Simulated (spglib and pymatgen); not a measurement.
HfGa$_{5}$Co: one structure

A powder of HfGa5Co is tetragonal.

Simulated powder pattern, Cu Kα, λ = 1.54184 Å (kinematic, ideal powder, no thermal factors, no anomalous dispersion; the 18 strongest lines at most, above 1 %, up to 2θ = 90°):

| 2θ (°) | I/Imax (%) |
|---|---|
| 13.57 | 10.0 |
| 21.70 | 25 |
| 33.86 | 49 |
| 35.17 | 15 |
| 41.53 | 17 |
| 41.70 | 100 |
| 44.22 | 53 |
| 49.78 | 5.8 |
| 56.42 | 5.0 |
| 57.72 | 7.5 |
| 62.27 | 20 |
| 64.33 | 17 |
| 65.70 | 5.4 |
| 74.35 | 8.6 |
| 74.71 | 10 |
| 79.52 | 9.7 |
| 79.64 | 29 |
| 80.78 | 11 |

Question: Index the lines and give the lattice centring and cell parameters.

Answer: Centring P, a = b = 4.0962 Å, c = 6.5240 Å, α = β = γ = 90.00°. Lines: 13.57° (001), 21.70° (100), 33.86° (111), 35.17° (102), 41.53° (003), 41.70° (112), 44.22° (200), 49.78° (210), 56.42° (004), 57.72° (212), 62.27° (203), 64.33° (220), 65.70° (114), 74.35° (204), 74.71° (311), 79.52° (223), 79.64° (312), 80.78° (115). The structure behind the pattern has space group P4/mmm (No. 123); the lines alone need not fix it.

The structure is the DFT-relaxed one (GGA, GGA+U or r2SCAN) of Materials Project entry mp-1025193. (spglib and pymatgen; tolerance 0.01 Å.)
